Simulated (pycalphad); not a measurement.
## Phase fractions of Mn-8.4Al (at.%)

Computed with pycalphad from the COST 507 light-alloy database (1999), at 1 atm. The database dates from 1999; later assessments differ in places, in temperatures and in the compounds included. Amounts are mole fractions of atoms. Diffusion is slow at the low end, where real alloys seldom reach equilibrium.

```
T (K)  LIQUID  BCC_A2  FCC_A1  CUB_A13  CBCC_A12
-----  ------  ------  ------  -------  --------
1400        -   1.000       -        -         -
1350        -   0.809   0.191        -         -
1300        -       -       -    1.000         -
800         -       -       -    1.000         -
750         -       -       -    0.922     0.078
700         -       -       -    0.563     0.437
650         -       -       -    0.292     0.708
600         -       -       -    0.077     0.923
550         -       -       -        -     1.000
```

FCC_A1 is fcc; BCC_A2 is bcc; CBCC_A12 is α-Mn; CUB_A13 is β-Mn.
